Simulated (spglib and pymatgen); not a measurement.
```cif
data_MgS4Zn3
_chemical_formula_sum 'Mg1 Zn3 S4'
_space_group_name_H-M_alt 'Pm'
_space_group_IT_number 6
_space_group_name_Hall 'P -2y'
_cell_length_a 6.31228
_cell_length_b 3.85447
_cell_length_c 6.69322
_cell_angle_alpha 90.000
_cell_angle_beta 90.045
_cell_angle_gamma 90.000
loop_
_space_group_symop_operation_xyz
  'x, y, z'
  'x, -y, z'
loop_
_atom_site_label
_atom_site_type_symbol
_atom_site_symmetry_multiplicity
_atom_site_Wyckoff_symbol
_atom_site_fract_x
_atom_site_fract_y
_atom_site_fract_z
_atom_site_occupancy
Mg1 Mg 1 a 0.50040 0.00000 0.66650 1
Zn1 Zn 1 b 0.49960 0.50000 0.16670 1
Zn2 Zn 1 b 0.99930 0.50000 0.83650 1
Zn3 Zn 1 a 0.99870 0.00000 0.32980 1
S1 S 1 a 0.11300 0.00000 0.66540 1
S2 S 1 b 0.12710 0.50000 0.16740 1
S3 S 1 b 0.63030 0.50000 0.84350 1
S4 S 1 a 0.62770 0.00000 0.32410 1
```

**Question.** Decompose the zone-centre vibrations into irreducible representations and say which are IR or Raman active.

**Answer.** Point group m, 8 atoms in the primitive cell, 24 modes. Γ = 16A' + 8A''. Acoustic: 2A' + A''. IR active: 14A' + 7A''. Raman active: 14A' + 7A''. Silent: none. (Labels as in phonopy's character tables, standard setting.)

The structure is the DFT-relaxed one (GGA, GGA+U or r2SCAN) of Materials Project entry mp-1221971. By spglib and pymatgen, symprec 0.01 Å.
